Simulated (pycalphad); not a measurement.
CALPHAD calculation (pycalphad, COST 507 light-alloy database (1999)), 1 atm. The data set is of 1999 and partly superseded. Kinetics are ignored, which matters at the lower temperatures.

**Question.** How does the equilibrium phase assembly of Al-61.71W (wt.%) change on cooling from 1850 K to 500 K?

**Answer.** 
```json
[
 {"T (K)": "1714.1", "phases above": "LIQUID", "phases below": "AL2W + LIQUID"},
 {"T (K)": "1706.9", "phases above": "AL2W + LIQUID", "phases below": "AL7W3 + LIQUID"},
 {"T (K)": "1648.3", "phases above": "AL7W3 + LIQUID", "phases below": "AL77W23 + LIQUID"},
 {"T (K)": "1604.1", "phases above": "AL77W23 + LIQUID", "phases below": "AL4W + LIQUID"},
 {"T (K)": "1149.6", "phases above": "AL4W + LIQUID", "phases below": "AL4W + AL5W"}
]
```
Changes were sought between steps of 75 K, so a narrower field can be missed.

Database names, with the compositions (at.%) that they take in these runs: AL7W3: Al 70 W 30; AL77W23: Al 77 W 23; AL4W: Al 80 W 20; AL5W: Al 83 W 17.
